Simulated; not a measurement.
Potential energy curve for GeH, doublet.

- UKS-CAM-B3LYP = unrestricted CAM-B3LYP/aug-cc-pVDZ
- UCCSDT(Q) = CCSDT(Q) on UHF/aug-cc-pVDZ, cores with 3d frozen
- NEVPT2 = SC NEVPT2 on CASSCF(5,5)/aug-cc-pVDZ, cores with 3d frozen
- FCI = full CI/aug-cc-pVDZ, cores with 3d frozen

Energies relative to the lowest point of each curve near equilibrium, in kJ/mol:

```tsv
R / Å	UKS-CAM-B3LYP	UCCSDT(Q)	NEVPT2
1.18	222.2	233.7	236.6
1.28	108.6	115.6	118.0
1.60	0.0	0.0	0.0
1.65	1.5	0.7	0.3
1.76	13.2	10.6	9.3
1.88	34.8	29.9	27.7
1.97	54.5	47.6	44.7
2.65	207.4	180.9	173.9
2.87	234.9	209.9	201.7
3.60	273.4	254.6	242.7
3.92	278.9	260.2	247.5
4.86	283.8	264.0	250.8
```

Question: Predict the corresponding FCI column.

Answer: 1.18: 233.7; 1.28: 115.6; 1.60: 0.0; 1.65: 0.7; 1.76: 10.6; 1.88: 29.9; 1.97: 47.6; 2.65: 180.7; 2.87: 209.7; 3.60: 254.6; 3.92: 260.3; 4.86: 264.7 (kJ/mol).

The unrestricted determinant behind UKS-CAM-B3LYP is spin-contaminated at 2.65 to 6.42 Å (<S²> up to 1.8, against 0.75 for a pure doublet). The unrestricted determinant behind UCCSDT(Q) is spin-contaminated at 2.12 to 6.42 Å (<S²> up to 1.8, against 0.75 for a pure doublet).
